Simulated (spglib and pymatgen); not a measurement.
Space group Pnma (No. 62); a = 7.2519 Å, b = 4.5195 Å, c = 7.7142 Å, α = 90.00°, β = 90.00°, γ = 90.00°

```tsv
atom	site	symmetry	x	y	z
Pr	4c	.m.	0.0192	0.2500	0.6979
Ga	4c	.m.	0.1708	0.2500	0.0782
Pt	4c	.m.	0.2890	0.2500	0.4051
```

The cell is strained by -2 % along [100]; perpendicular directions and fractional coordinates are kept.

Which space group has the crystal after this change?

Orthorhombic, point group mmm (order 8, from 8), Pearson symbol oP12. Sites in one of the equivalent settings:

Space group Pnma (No. 62); a = 7.1068 Å, b = 4.5195 Å, c = 7.7142 Å, α = β = γ = 90.00°

```json
[
 {"atom": "Pr", "site": "4c", "symmetry": ".m.", "x": "0.0192", "y": "0.2500", "z": "0.6979"},
 {"atom": "Ga", "site": "4c", "symmetry": ".m.", "x": "0.1708", "y": "0.2500", "z": "0.0782"},
 {"atom": "Pt", "site": "4c", "symmetry": ".m.", "x": "0.2890", "y": "0.2500", "z": "0.4051"}
]
```

Coordinates from mp-1101824 of the Materials Project (computed, not measured). By spglib and pymatgen, symprec 0.01 Å.
